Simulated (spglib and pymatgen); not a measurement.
Space group Pnma (No. 62); a = 11.984 Å, b = 3.938 Å, c = 14.297 Å, α = β = γ = 90.00°

| atom | site | symmetry | x | y | z |
|---|---|---|---|---|---|
| Er | 4c | .m. | 0.0585 | 0.7500 | 0.1095 |
| Er | 4c | .m. | 0.4151 | 0.2500 | 0.1002 |
| Pb | 4c | .m. | 0.2236 | 0.7500 | 0.3360 |
| S | 4c | .m. | 0.2042 | 0.2500 | 0.1690 |
| S | 4c | .m. | 0.1257 | 0.2500 | 0.4721 |
| S | 4c | .m. | 0.0197 | 0.2500 | 0.7124 |
| S | 4c | .m. | 0.4110 | 0.2500 | 0.4242 |

### Question
List all atoms of the conventional cell.

### Answer
28 atoms, in fractional coordinates:

```csv
atom,x,y,z
Er,0.0585,0.7500,0.1095
Er,0.4415,0.2500,0.6095
Er,0.5585,0.7500,0.3905
Er,0.9415,0.2500,0.8905
Er,0.0849,0.7500,0.6002
Er,0.4151,0.2500,0.1002
Er,0.5849,0.7500,0.8998
Er,0.9151,0.2500,0.3998
Pb,0.2236,0.7500,0.3360
Pb,0.2764,0.2500,0.8360
Pb,0.7236,0.7500,0.1640
Pb,0.7764,0.2500,0.6640
S,0.2042,0.2500,0.1690
S,0.2958,0.7500,0.6690
S,0.7042,0.2500,0.3310
S,0.7958,0.7500,0.8310
S,0.1257,0.2500,0.4721
S,0.3743,0.7500,0.9721
S,0.6257,0.2500,0.0279
S,0.8743,0.7500,0.5279
S,0.0197,0.2500,0.7124
S,0.4803,0.7500,0.2124
S,0.5197,0.2500,0.7876
S,0.9803,0.7500,0.2876
S,0.0890,0.7500,0.9242
S,0.4110,0.2500,0.4242
S,0.5890,0.7500,0.5758
S,0.9110,0.2500,0.0758
```

Coordinates from mp-1193142 of the Materials Project (computed, not measured). (spglib and pymatgen; tolerance 0.01 Å.)
